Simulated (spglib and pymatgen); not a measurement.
```yaml
crystal:
  lattice:
    - [3.44699, 1.99012, 5.34571]
    - [-3.44699, 1.99012, 5.34571]
    - [0.00000, -3.98025, 5.34571]
  atoms:
    - { symbol: Cs, position: [0.75804, 0.75804, 0.75804] }
    - { symbol: Cs, position: [0.25804, 0.25804, 0.25804] }
    - { symbol: Pb, position: [0.00836, 0.00836, 0.00836] }
    - { symbol: Pb, position: [0.50836, 0.50836, 0.50836] }
    - { symbol: F, position: [0.71009, 0.82409, 0.21419] }
    - { symbol: F, position: [0.21419, 0.71009, 0.82409] }
    - { symbol: F, position: [0.82409, 0.21419, 0.71009] }
    - { symbol: F, position: [0.71419, 0.32409, 0.21009] }
    - { symbol: F, position: [0.32409, 0.21009, 0.71419] }
    - { symbol: F, position: [0.21009, 0.71419, 0.32409] }
```

Q: Write the same structure as an XYZ file.

A: 
```xyz
10
Lattice="3.4470 1.9901 5.3457 -3.4470 1.9901 5.3457 0.0000 -3.9802 5.3457" Properties=species:S:1:pos:R:3 pbc="T T T"
Cs     0.0000     0.0000    12.1568
Cs     0.0000     0.0000     4.1382
Pb     0.0000     0.0000     0.1341
Pb     0.0000     0.0000     8.1526
F     -0.3930     2.2007     9.3463
F     -1.7094    -1.4407     9.3463
F      2.1023    -0.7600     9.3463
F      1.3447     1.2301     6.6734
F      0.3930    -1.7796     6.6734
F     -1.7376     0.5495     6.6734
```

Structure: Materials Project mp-20282, relaxed with DFT. Worked out with spglib and pymatgen to 0.01 Å.
